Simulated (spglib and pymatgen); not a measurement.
Sr₂MgWO₆ in Fm-3m

Space group Fm-3m (No. 225); a = 8.029 Å, b = 8.029 Å, c = 8.029 Å, α = 90.00°, β = 90.00°, γ = 90.00°

```tsv
atom	site	symmetry	x	y	z
Sr	8c	-43m	0.2500	0.2500	0.2500
Mg	4b	m-3m	0.5000	0.5000	0.5000
W	4a	m-3m	0.0000	0.0000	0.0000
O	24e	4m.m	0.0000	0.0000	0.2427
```

Question: Describe the stacking of atomic layers parallel to (211) and the surface mesh of an ideal cut.

Answer: Surface mesh 5.678 Å × 13.907 Å, angle 90.0°, area 78.96 Å². The stacking repeats (up to a lateral shift) every 1.639 Å. Layers (atoms within 0.1 Å grouped), per mesh:

```
layer  height (Å)        atoms  formal charge  gap to next (Å)
-----  ----------  -----------  -------------  ---------------
1            0.05  O2 Sr2 W Mg             +8             0.82
2            0.87           O4             -8             0.82
```

With formal charges Sr +2, Mg +2, W +6, O -2: every repeat unit of whole layers carries a dipole, Tasker type III (polar); the ideal cut needs charge compensation.

Structure: Materials Project mp-18848, relaxed with DFT. Analysis: spglib and pymatgen, 0.01 Å.
